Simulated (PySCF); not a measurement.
Gas-phase reaction: 3 BCl + 3 BrCl ⇌ BBr3 + 2 BCl3

Method: PySCF energies (xtb for GFN2) plus ideal-gas RRHO corrections (1 bar). † marks an energy on the PBE0/def2-TZVP geometry and frequencies; other levels use their own. 6-31G* has spherical d functions here. All species are closed-shell singlets. Br: all electrons, no relativistic terms. The harmonic model lacks anharmonicity and excited electronic states, which grow with temperature; levels with a mode under 35 cm⁻¹ are left out.

ΔH° and ΔS° at 298 K: GFN2-xTB -1334 kJ, -440 J/K; HF/6-31G* -1622 kJ, -460 J/K; HF/def2-TZVP† -1545 kJ, -455 J/K.

Problem. With the heat capacities included, give log10 K (1 bar) at 600, 800, 1000, 1200, 1800 K from GFN2-xTB, HF/6-31G*, HF/def2-TZVP†.

Solution. 
```csv
T (K),GFN2-xTB,HF/6-31G*,HF/def2-TZVP†
600,93.3,117.1,110.7
800,64.4,81.9,77.2
1000,47.2,60.8,57.1
1200,35.7,46.7,43.7
1800,16.7,23.4,21.6
```
